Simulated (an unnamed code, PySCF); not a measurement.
Process, species as SMILES: C[Si](C)(O)O[SiH3] + 5 [H][H] (H2) -> 2 C (CH4) + 2 O (H2O) + 2 [SiH4] (SiH4)
Geometries: B3LYP-D3(BJ)/def2-TZVP minima from the unnamed code, one conformer each, not searched for the lowest.

Wanted: energy of full hydrogenation (0 K, with B3LYP-D3(BJ) harmonic zero-point energies from PySCF), in kcal/mol. Cores are frozen in the correlated levels unless marked. Spin-orbit coupling is left out. Non-relativistic. CBS marks a two-point X^-3 extrapolation of the correlation energy; Hartree-Fock from the larger set.

```csv
level,program,energy of full hydrogenation (kcal/mol)
HF/6-31G*,unnamed code,47.1
HF/cc-pV(T+d)Z,unnamed code,52.8
BHLYP-D4/def2-TZVPD,unnamed code + dftd4,64.3
HSE06-D4/def2-TZVPD,unnamed code + dftd4,59.8
B2GP-PLYP-D3(BJ)/def2-TZVPD,unnamed code + dftd3,68.8
CCSD/cc-pV(Q+d)Z,unnamed code,63.3
"CCSD(T)/CBS(cc-pV(T+d)Z,cc-pV(Q+d)Z)",unnamed code,67.6
```
